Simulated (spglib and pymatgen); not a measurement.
This cell was written in a non-standard basis with a shifted origin.

```xyz
5
Lattice="-5.8916 1.2339 -1.3994 4.7143 1.7923 -3.5714 -16.0840 -3.3872 1.7472" Properties=species:S:1:pos:R:3 pbc="T T T"
Ge    -7.6664    -0.9186    -0.7031
Ge   -10.5018    -1.0679    -0.1224
Rh    -1.3364     1.4569    -2.5291
Rh    -0.7478    -0.0562    -0.0437
Sr    -9.6728     0.5199    -2.8982
```

Task: Reduce this cell to its standard setting and name the space group.

Result: Tetragonal, point group 4/mmm, Pearson symbol tI10; the primitive cell holds 5 atoms. Sites, in one of the equivalent choices of origin:

Space group I4/mmm (No. 139); a = b = 4.198 Å, c = 10.840 Å, α = β = γ = 90.00°

```tsv
atom	site	symmetry	x	y	z
Sr	2a	4/mmm	0.0000	0.0000	0.0000
Ge	4e	4mm	0.0000	0.0000	0.3663
Rh	4d	-4m2	0.0000	0.5000	0.2500
```

The structure is the DFT-relaxed one (GGA, GGA+U or r2SCAN) of Materials Project entry mp-10697. (spglib and pymatgen; tolerance 0.01 Å.)
